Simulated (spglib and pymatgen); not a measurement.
## DyGeRh: one structure

Space group Pnma (No. 62); a = 6.9115 Å, b = 4.2988 Å, c = 7.5050 Å, α = β = γ = 90.00°

```tsv
atom	site	symmetry	x	y	z
Dy	4c	.m.	0.4994	0.2500	0.3041
Ge	4c	.m.	0.2101	0.2500	0.6050
Rh	4c	.m.	0.1550	0.7500	0.4324
```

Q: List the spots of the zero-order Laue zone for the beam along [112].

A: one of each Friedel pair, out to 0.97 1/Å (kinematic intensities, thin crystal, no double diffraction; above 0.5 % of the strongest):

```
hkl      g (1/Å)  d (Å)  I (%)
-------  -------  -----  -----
1 1 -1     0.305  3.283    4.9
2 0 -1     0.319  3.139    3.5
3 -1 -1    0.510  1.960     27
2 -2 0     0.548  1.825    4.3
3 1 -2     0.560  1.786     11
2 2 -2     0.609  1.641    100
4 0 -2     0.637  1.569     92
1 -3 1     0.725  1.379    1.9
1 3 -2     0.761  1.314     65
5 -1 -2    0.805  1.242     72
5 1 -3     0.859  1.165    0.8
6 0 -3     0.956  1.046     21
0 4 -2     0.968  1.033    0.6
```

Structure: Materials Project mp-9529, relaxed with DFT. Analysis: spglib and pymatgen, 0.01 Å.
